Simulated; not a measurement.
## A self-consistent single point of InN (P6_3mc, 4 atoms in the cell) with the unnamed code

Level of theory: PBE, PAW files (plane waves; the unnamed code).

The input file:

Input for the unnamed code:
```yaml
crystal:
  lattice:
    - [3.508723, 0.000000, 0.000000]
    - [-1.754361, 3.038643, 0.000000]
    - [0.000000, 0.000000, 5.664916]
  atoms:
    - { symbol: In, position: [0.666667, 0.333333, 0.500480] }
    - { symbol: In, position: [0.333333, 0.666667, 0.000480] }
    - { symbol: N, position: [0.666667, 0.333333, 0.879520] }
    - { symbol: N, position: [0.333333, 0.666667, 0.379520] }
basis:
  ecutwfc: 420.0 eV
kpoints:
  mp_grid: { grid: [7, 7, 4] }
hamiltonian:
  xc: pbe
  pseudopotentials: { paw: { folder: ./paw }, kind: paw }
scf:
  occupations: { method: cold, width: 0.2 eV }
output:
  forces: true
  eigenvalues: true
  stress: true
```

Output, abridged:

```
WARN the atoms were moved onto the symmetric positions of the space group found under crystal.symmetry.tolerance 1.0e-5 (fractional …
WARN dft: RAYON_NUM_THREADS=1 ignored (pool sized by the plan → 1); use --threads N
Pseudopotentials: kind: paw
Pseudopotential: In, paw, valence charge 13
Pseudopotential: N, paw, valence charge 5
Crystal: 4 atoms, lattice volume = 60.398 Å³
Basis set: ecut = 420 eV, 1165 PW (Γ), exchange–correlation on 48×48×80 points (8 copies of the dense FFT grid, shifted against one another)
Bands: 22, of which v1, the nominal top of the filled ones, is band 18 counted from 1 (17 counted from 0)
Symmetry: 12 space group operations
Space group: P63mc (ITA 186), of the structure as read, at distance tolerance 3.9e-5 Å
k-points: 24 of 196 (time reversal used)
Initial density: superposition of atomic densities (chi_scale 0.1, normalization cell, long waves kept (reshape's long-wave potential 0.00 eV rms))
Initial wavefunctions: pseudopotential atomic-orbital guess
Eigensolver: davidson
Functional: x = pbe(κ = 0.804, μ = 0.2195149727645171), c = pbe(β = 0.06672455060314922)
SCF iter   1: F=—  HF=-11964.479159 eV  |F-HF|=—  |Δ(HF+E_count)|=         —  Δρ=7.75e-2  dr2=4.82e0  ethr=3.10e-3  ⟨swp⟩=5.1  Hψ=2209  notcnv=0
all-band conjugate gradients solve this SCF's bands
preconditioner: auto → Resta (q_TF=auto, 2.503 Å⁻¹)
SCF iter   2: F=—  HF=-11963.414400 eV  |F-HF|=—  |Δ(HF+E_count)|=   9.63e-1  S|Δr|=   9.73e-2  Δρ=3.62e-2  dr2=1.05e0  ethr=3.10e-3  ⟨swp⟩=2.0  Hψ=929  notcnv=0
SCF iter   3: F=—  HF=-11963.270249 eV  |F-HF|=—  |Δ(HF+E_count)|=   2.50e-1  S|Δr|=   1.02e-1  Δρ=7.23e-3  dr2=2.92e-2  ethr=2.91e-3  ⟨swp⟩=2.0  Hψ=738  notcnv=0
SCF iter   4: F=—  HF=-11963.273253 eV  |F-HF|=—  |Δ(HF+E_count)|=   3.00e-3  S|Δr|=    0.00e0  Δρ=1.33e-3  dr2=1.39e-3  ethr=8.10e-5  ⟨swp⟩=2.3  Hψ=964  notcnv=0
SCF iter   5: F=—  HF=-11963.274458 eV  |F-HF|=—  |Δ(HF+E_count)|=   1.21e-3  S|Δr|=    0.00e0  Δρ=3.51e-4  dr2=9.40e-5  ethr=3.85e-6  ⟨swp⟩=2.1  Hψ=800  notcnv=0
SCF iter   6: F=—  HF=-11963.274515 eV  |F-HF|=—  |Δ(HF+E_count)|=   5.69e-5  S|Δr|=    0.00e0  Δρ=1.11e-4  dr2=6.65e-6  ethr=2.61e-7  ⟨swp⟩=2.0  Hψ=909  notcnv=0
SCF iter   7: F=—  HF=-11963.274521 eV  |F-HF|=—  |Δ(HF+E_count)|=   5.68e-6  S|Δr|=    0.00e0  Δρ=2.76e-5  dr2=5.41e-7  ethr=1.85e-8  ⟨swp⟩=2.0  Hψ=931  notcnv=0
SCF iter   8: F=-11963.274521 eV  HF=-11963.274521 eV  |F-HF|=1.63e-8  |Δ(HF+E_count)|=   3.74e-7  S|Δr|=    0.00e0  Δρ=5.85e-6  dr2=2.14e-8  ethr=2.78e-10  ⟨swp⟩=5.9  Hψ=2495  notcnv=0
SCF 1 converged in 8 iterations: F = -11963.274521 eV  dr2 = 2.14e-8
SCF converged after 8 iterations
Stability not checked (fill_not_monotonic)
Free energy (F): -11963.274521 eV
Harris-Foulkes:  -11963.274521 eV  (|F-HF|=1.63e-8)
Internal energy: -11963.280950 eV  (E = F + TS)
E sigma→0 (E₀):  -11963.276664 eV
Entropy (-TS):   0.006429 eV (1.607 meV/atom)
Fermi energy:    9.988687 eV
Step filling:    the computed levels leave a gap of 0.0000 eV = 0.0 smearing widths
--- Per-component energies (eV) ---
  E_band       = 11.181046
  E_kinetic    = 696.613340
  E_local      = -2343.256207  (includes V_loc(G=0)·N_el)
  E_nonlocal   = 727.604662
  E_hartree    = 929.948954
  E_xc         = -403.008556
  E_vxc        = -327.614948  (∫ρ·V_xc dr)
  E_paw        = -8679.890568  (= ΣΔE_a)
  E_vpaw       = -602.065131  (= ΣTr[D̂ρ^β])
  E_aug_tail   = 0.001982  (compensation charges beyond the density's cutoff)
  E_ewald      = -2891.294558
  E_smearing   = 0.006429  (= −TS)
  E_closure    = 0.000000  (closes the sum)
  Σ components = -11963.274521   (vs F -11963.274521, Δ=0.00e0)
--- Forces (eV/Å), atoms counted from 1 ---
  atom   1  In     0.00000000    -0.00000000    -0.00039046
  atom   2  In     0.00000000     0.00000000    -0.00039046
  atom   3  N     -0.00000000     0.00000000     0.00038401
  atom   4  N      0.00000000     0.00000000     0.00038401
  max |Σ_I F_I| component: 1.29e-5 eV/Å
--- Stress (GPa, compression-positive) ---
        8.799447       0.000000       0.000000
        0.000000       8.799447       0.000000
        0.000000       0.000000       8.723476
  P = ⅓ Tr σ = 8.7741 GPa (87.741 kbar)
  The stress holds the Pulay correction. Without it, at fixed plane waves, as pw.x and ABINIT print it: P = 8.5902 GPa
--- Band table (eV; the first three rows and the last of 24) ---
  k-point 0: bands = ["-4.9720", "-4.8071", "-3.4278", "-3.4131", "-3.4131", "-3.3362", "-3.3362", "-3.1053", "-3.1053", "-2.9474", "-2.9474", "-1.2448", "4.0724", "9.0788", "9.0788", "9.8193", "9.9711", "9.9866", "9.9866", "12.8894", "16.9649", "19.2419"]
  k-point 1: bands = ["-4.9276", "-4.7965", "-3.4103", "-3.4103", "-3.3549", "-3.3549", "-3.2517", "-3.0740", "-3.0740", "-2.9633", "-2.9633", "-1.7681", "4.8900", "8.3125", "9.2083", "9.2083", "9.8508", "9.8508", "11.3386", "12.8477", "16.8592", "18.6122"]
  k-point 2: bands = ["-4.8372", "-4.8372", "-3.3901", "-3.3901", "-3.3901", "-3.3901", "-3.0114", "-3.0114", "-3.0114", "-3.0114", "-2.6579", "-2.6579", "6.5760", "6.5760", "9.5262", "9.5262", "9.5262", "9.5262", "12.4292", "12.4292", "17.1516", "17.1516"]
  k-point 23: bands = ["-4.9125", "-4.9125", "-3.2666", "-3.2666", "-3.2231", "-3.2231", "-3.0779", "-3.0779", "-2.9916", "-2.9916", "-0.9672", "-0.9672", "4.7738", "4.7738", "6.8047", "6.8047", "8.6554", "8.6554", "14.9901", "14.9901", "16.4774", "16.4774"]
```

The run converged in 8 iterations.

The starting cell comes from a database of computed structures (which also holds hypothetical and non-ambient phases and stackings), without a prior relaxation at this level. Its lattice was rescaled by a random factor within 2.5 % of one. With a pressure of about 9 GPa the cell is away from its equilibrium volume at this level. The unnamed code's pressure includes its estimate of the finite-basis (Pulay) stress. The run gives no clean gap (levels at the Fermi energy touch, overlap or are partly filled at this smearing), which alone does not show that the compound is a metal.
